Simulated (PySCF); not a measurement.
Gas-phase reaction: AlCl3.NH3 + AlH + Cl + N = 2 AlCl2NH2

Method: PySCF energies plus ideal-gas RRHO corrections (1 bar). † marks an energy on the PBE0/def2-TZVP geometry and frequencies; other levels use their own. MP2 and CCSD(T) freeze the core. 6-31G* has spherical d functions here. Open shells (unrestricted): Cl (multiplicity 2, electronic degeneracy 6), N (multiplicity 4); the rest are closed-shell singlets. Spin-orbit splitting is ignored; it lowers the true energy and changes the entropy of Cl. B3LYP is the form with VWN-RPA correlation. Adducts (AlCl3.NH3) have no counterpoise correction, and HF, PBE, BLYP, B3LYP and PBE0 lack dispersion. AlCl2NH2: computed as isolated molecules; such fragments, hydroxides, amides, oligomers or adducts are transient or little studied in the gas. MP2 isn't extrapolated to the basis-set limit; its ΔH°(298 K) is -972.4 kJ in def2-SVP and -1058.2 kJ in def2-TZVPP. CCSD(T) isn't extrapolated to the basis-set limit. The harmonic model lacks anharmonicity and excited electronic states, which grow with temperature; levels with a mode under 35 cm⁻¹ are left out. Soft modes under 120 cm⁻¹ make the harmonic entropy rough for AlCl3.NH3.

```tsv
level	ΔE electronic, kJ	ΔH°(298 K), kJ	ΔS°(298 K), J/K	ΔG°(2000 K), kJ
B3LYP/6-31G*	-977	-959	-239	-477
BLYP/def2-TZVP†	-1049	-1031	-236	-554
CCSD(T)/def2-SVP†	-928	-910	-236	-433
HF/6-31G*	-647	-629	-238	-145
MP2/def2-TZVPP†	-1076	-1058	-236	-581
PBE/def2-TZVP†	-1090	-1072	-236	-595
PBE0/def2-QZVP†	-1065	-1047	-236	-570
PBE0/def2-SVP†	-1034	-1016	-236	-538
LDA/def2-TZVP†	-1222	-1204	-236	-727
```
ΔH° is lowest at LDA/def2-TZVP† and highest at HF/6-31G*. No reference value is set beside these.
